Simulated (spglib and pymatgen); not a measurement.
**TmMoO$_{4}$F structure problem**

An unreduced description of a crystal follows.

```xyz
28
Lattice="10.8123 -6.3630 -4.6559 6.1515 -9.5666 -8.1510 3.0483 3.0510 -2.9315" Properties=species:S:1:pos:R:3 pbc="T T T"
F     12.9766    -7.7990   -11.0341
F     10.8694    -6.4595   -10.6984
F      6.8661    -2.7096    -5.1574
F      7.7801    -5.0333    -5.4927
Mo    12.7989   -12.1848   -10.7024
Mo    11.9795    -5.5239    -6.7177
Mo     7.9988    -5.1247    -8.0987
Mo    13.4790    -8.5819    -8.5883
O     11.6833    -8.7837    -8.9619
O     14.5562   -11.9263   -11.1926
O      9.0654    -1.1819    -6.1153
O     14.5341    -9.7473    -9.4184
O     15.8506    -9.2989   -11.8842
O     11.8292    -5.1807    -8.4348
O      6.2415    -5.3832    -7.6084
O      9.0493    -6.5124    -7.7363
O      8.6291    -3.5099    -7.4663
O     10.9244    -4.3585    -5.8876
O     11.7484   -10.7971   -11.0648
O      9.1144    -8.5259    -9.8392
O     14.0037    -6.8289    -8.8048
O     15.7594   -14.3736   -11.5728
O      2.8170    -2.5621    -2.2153
O     11.4548    -7.2770    -6.5012
Tm    10.9609    -8.6681   -11.2421
Tm     5.5773    -4.4600    -5.5268
Tm     9.0689    -3.2829    -5.1232
Tm     9.8367    -8.6414    -7.5589
```

**Question.** Determine the space group and list the independent atoms.

**Answer.** Monoclinic, point group 2/m, Pearson symbol mP28; the primitive cell holds 28 atoms. Sites, in one of the equivalent choices of origin:

Space group P2₁/c (No. 14); a = 5.2148 Å, b = 12.3238 Å, c = 6.6485 Å, α = γ = 90.00°, β = 113.34°

```tsv
atom	site	symmetry	x	y	z
Tm	4e	1	0.6392	0.4495	0.3006
Mo	4e	1	0.0791	0.6437	0.1303
O	4e	1	0.0012	0.5687	0.3396
O	4e	1	0.3109	0.5643	0.0371
O	4e	1	0.2420	0.3468	0.0962
O	4e	1	0.1938	0.7793	0.2048
F	4e	1	0.4571	0.0973	0.0360
```

Structure: Materials Project mp-557086, relaxed with DFT. Worked out with spglib and pymatgen to 0.01 Å.
